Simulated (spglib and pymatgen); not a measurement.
# RbSmTe2 in R-3m

Space group R-3m, hexagonal axes (No. 166); a = b = 4.596 Å, c = 25.523 Å, α = β = 90.00°, γ = 120.00°

| atom | site | symmetry | x | y | z |
|---|---|---|---|---|---|
| Rb | 3a | -3m | 0.0000 | 0.0000 | 0.0000 |
| Sm | 3b | -3m | 0.0000 | 0.0000 | 0.5000 |
| Te | 6c | 3m | 0.0000 | 0.0000 | 0.2347 |

What layers does a cut along (012) meet, and what is the surface unit cell?

Surface mesh 4.596 Å × 8.912 Å, angle 90.0°, area 40.96 Å². The stacking repeats (up to a lateral shift) every 3.800 Å. Layers (atoms within 0.1 Å grouped), per mesh:

| layer | height (Å) | atoms | gap to next (Å) |
|---|---|---|---|
| 1 | 0.00 | Te | 0.23 |
| 2 | 0.23 | Te | 1.78 |
| 3 | 2.02 | Sm Rb | 1.78 |

Structure: Materials Project mp-999269, relaxed with DFT. By spglib and pymatgen, symprec 0.01 Å.
